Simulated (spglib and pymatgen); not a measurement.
**Cs3Sb2I9 in P-3m1**

Space group P-3m1 (No. 164); a = b = 8.5175 Å, c = 10.5296 Å, α = β = 90.00°, γ = 120.00°

```json
[
 {"atom": "Cs", "site": "1a", "symmetry": "-3m.", "x": "0.0000", "y": "0.0000", "z": "0.0000"},
 {"atom": "Cs", "site": "2d", "symmetry": "3m.", "x": "0.3333", "y": "0.6667", "z": "0.3286"},
 {"atom": "Sb", "site": "2d", "symmetry": "3m.", "x": "0.6667", "y": "0.3333", "z": "0.1881"},
 {"atom": "I", "site": "3e", "symmetry": ".2/m.", "x": "0.0000", "y": "0.5000", "z": "0.0000"},
 {"atom": "I", "site": "6i", "symmetry": ".m.", "x": "0.3356", "y": "0.1678", "z": "0.3366"}
]
```

**Question.** Describe the stacking of atomic layers parallel to (110) and the surface mesh of an ideal cut.

**Answer.** Surface mesh 10.530 Å × 14.753 Å, angle 90.0°, area 155.34 Å². The stacking repeats (up to a lateral shift) every 4.259 Å. Layers (atoms within 0.1 Å grouped), per mesh:

| layer | height (Å) | atoms | formal charge | gap to next (Å) |
|---|---|---|---|---|
| 1 | 0.01 | I6 | -6 | 2.13 |
| 2 | 2.14 | Cs3 I3 Sb2 | +6 | 2.13 |

With formal charges Cs +1, Sb +3, I -1: every repeat unit of whole layers carries a dipole, Tasker type III (polar); the ideal cut needs charge compensation.

Structure: Materials Project mp-541014, relaxed with DFT. (spglib and pymatgen; tolerance 0.01 Å.)
